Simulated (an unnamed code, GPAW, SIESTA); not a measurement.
**One structure in several programs: BaZnAsF (P1, 8 atoms in the cell)**

Self-consistent single point.

```
CELL_PARAMETERS angstrom
      4.29923     0.00000     0.00000
      0.00000     4.29923     0.00000
      0.00000     0.00000     9.62169
ATOMIC_POSITIONS crystal
  Ba 0.99352 0.54208 0.82651
  Ba 0.51536 0.98073 0.17598
  Zn 0.51502 0.51860 0.48897
  Zn 0.00976 0.99121 0.50975
  As 0.01022 0.48265 0.34159
  As 0.45159 0.99239 0.65508
  F  0.48202 0.51143 0.99922
  F  0.02251 0.98091 0.00290
```

Shared settings, as the unnamed code writes them: kpoints.mp_grid.grid = 3 3 2; scf.occupations.method = fermi_dirac; scf.occupations.width = 0.0007 Ry. Potentials and cutoffs stand in the table.

```tsv
code	model	pressure (GPa)	largest force (eV/Å)	gap on the mesh (eV)	cutoff
GPAW	LDA (Perdew-Wang 92)+U, GPAW PAW datasets LDA (gpaw-data 1.0.1)	–	1.121	0.299	900 eV
SIESTA	LDA PW92+U, numerical atomic orbitals TZP, PseudoDojo LDA standard norm-conserving potentials (rewritten from UPF to PSML)	-6.12	1.305	0.608	grid 300 Ry
unnamed code	LDA (PW92)+U, PAW files made with PBE	-5.74	1.137	0.289	30.9 Ry
```

Size of the force on each atom (eV/Å): Sizes of forces hide their directions.

```json
[
 {"code": "GPAW", "Ba1": "1.121", "Ba2": "1.073", "Zn3": "0.418", "Zn4": "1.004", "As5": "0.585", "As6": "0.921", "F7": "0.309", "F8": "0.416"},
 {"code": "SIESTA", "Ba1": "1.182", "Ba2": "0.871", "Zn3": "0.484", "Zn4": "1.210", "As5": "0.399", "As6": "1.305", "F7": "0.355", "F8": "0.540"},
 {"code": "unnamed code", "Ba1": "1.137", "Ba2": "1.110", "Zn3": "0.414", "Zn4": "1.014", "As5": "0.532", "As6": "0.895", "F7": "0.292", "F8": "0.375"}
]
```

Hubbard term: [{species: Zn, l: d, u_eff: 1.0}] eV.

A dash marks a value that a program does not give, or that is left out as unsure.

Gaps are read on the mesh.

On the unnamed code's run: spin polarisation is off. The U value is a test value.

The spread over the programs that give each value: pressure within 0.38 GPa; largest force within 0.184 eV/Å; gap on the mesh within 0.319 eV.

SIESTA uses small atom-centred bases, whose incompleteness enters pressures, forces and empty levels differently from a plane-wave cutoff. The unnamed code's pressure is given at a fixed set of plane waves, as the other plane-wave codes print theirs; with its correction for the finite basis it is -5.59 GPa. The pressure of GPAW is left out: its cutoff lies under the one at which its stress was checked. The same U acts on different projectors in each program, which moves gaps, moments and pressures. In the gap, SIESTA (by 0.314) lies more than 0.12 eV from the median of the plane-wave programs. In the force vectors, SIESTA (by 0.448) lies more than 0.08 eV/Å from the median of the plane-wave programs.

The shared mesh is coarse (it stands for a supercell whose shortest vector is 13 Å), so the values are not converged in it.

The starting cell comes from a database of computed structures (which also holds hypothetical and non-ambient phases and stackings), without a prior relaxation at this level. Its atoms were displaced at random from the sites of space group no. 129.

Keys are those of the unnamed code.
